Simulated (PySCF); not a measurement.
Gas-phase reaction: InH + 3 InCl₃ → 4 InCl₂ + HCl

Energies from PySCF, thermal terms from the rigid-rotor harmonic-oscillator model, ideal gas at 1 bar. † marks an energy on the PBE0/def2-TZVP geometry and frequencies; other levels use their own. MP2 and CCSD(T) freeze the core. Open shells (unrestricted): InCl₂ (multiplicity 2); the rest are closed-shell singlets. In: scalar-relativistic def2 core potential, no spin-orbit coupling. InH, InCl₂: computed as isolated molecules; such fragments, hydroxides, amides, oligomers or adducts are transient or little studied in the gas. MP2 isn't extrapolated to the basis-set limit; its ΔH°(298 K) is 298.7 kJ in def2-SVP and 307.7 kJ in def2-TZVPP. CCSD(T) isn't extrapolated to the basis-set limit; its ΔH°(298 K) is 300.0 kJ in def2-SVP and 293.1 kJ in def2-TZVPP. The harmonic model lacks anharmonicity and excited electronic states, which grow with temperature; levels with a mode under 35 cm⁻¹ are left out. Soft modes under 120 cm⁻¹ make the harmonic entropy rough for InCl₃, InCl₂.

```
level                ΔE electronic, kJ  ΔH°(298 K), kJ  ΔS°(298 K), J/K  ΔG°(800 K), kJ
-------------------  -----------------  --------------  ---------------  --------------
CCSD(T)/def2-SVP†                  298             300              213             134
CCSD(T)/def2-TZVPP†                291             293              213             127
HF/def2-TZVP†                      186             188              213              22
M06-2X/def2-TZVP†                  242             244              213              78
MP2/def2-SVP†                      297             299              213             133
MP2/def2-TZVPP†                    306             308              213             142
PBE/def2-SVP                       215             217              214              50
PBE/def2-TZVP†                     215             218              213              52
PBE0/def2-TZVP                     242             244              213              78
LDA/def2-TZVP†                     264             266              213             100
ωB97M-V/def2-TZVP†                 288             290              213             124
```
ΔH° is lowest at HF/def2-TZVP† and highest at MP2/def2-TZVPP†. No reference value is set beside these.
